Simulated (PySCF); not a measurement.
Si(H)(F)(vinyl)(NH2) (C2H6FNSi), SMILES C=C[SiH](N)F.

Coordinates come from a ωB97X-D3(BJ)/def2-SVP optimisation. This is a generated structure with no PubChem entry under its InChIKey; it may be hypothetical. One conformer was computed; it need not be the lowest.

Level of theory: SMD-M06-2X/6-31G* (PySCF).

Solvation free energies are E(SMD) − E(gas) at the gas-phase geometry, for 1 M in both phases. In vacuum the dipole moment is 1.76 D.

### Question
Estimate the solvation free energies in water, dichloromethane, acetonitrile. (Estimate from the structure and the level; the computed values follow.)

### Answer

```json
[
 {"solvent": "water", "ΔG(solv) (kcal/mol)": "-1.4", "its non-electrostatic (CDS) part": "4.9", "dipole (D)": "2.18"},
 {"solvent": "dichloromethane", "ΔG(solv) (kcal/mol)": "-4.5", "its non-electrostatic (CDS) part": "0.8", "dipole (D)": "2.11"},
 {"solvent": "acetonitrile", "ΔG(solv) (kcal/mol)": "-4.5", "its non-electrostatic (CDS) part": "1.6", "dipole (D)": "2.17"}
]
```
